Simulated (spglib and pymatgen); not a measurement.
## Zr(FeSi)2: one structure

Input:

```xyz
5
Lattice="-1.9219 1.9219 4.5846 1.9219 -1.9219 4.5846 1.9219 1.9219 -4.5846" Properties=species:S:1:pos:R:3 pbc="T T T"
Zr     0.0000     0.0000     0.0000
Fe     0.0000     1.9219     2.2923
Fe     1.9219     0.0000     2.2923
Si     0.0000     0.0000     3.3899
Si     0.0000     0.0000     5.7792
```

**Question.** Find the space group, the conventional cell and the occupied Wyckoff positions.

**Answer.** Tetragonal, point group 4/mmm, Pearson symbol tI10; the primitive cell holds 5 atoms. Sites, in one of the equivalent choices of origin:

Space group I4/mmm (No. 139); a = 3.8438 Å, b = 3.8438 Å, c = 9.1691 Å, α = 90.00°, β = 90.00°, γ = 90.00°

```
atom  site  symmetry       x       y       z
----  ----  --------  ------  ------  ------
Zr      2a     4/mmm  0.0000  0.0000  0.0000
Fe      4d      -4m2  0.0000  0.5000  0.2500
Si      4e       4mm  0.0000  0.0000  0.3697
```

The structure is the DFT-relaxed one (GGA, GGA+U or r2SCAN) of Materials Project entry mp-569247. Analysis: spglib and pymatgen, 0.01 Å.
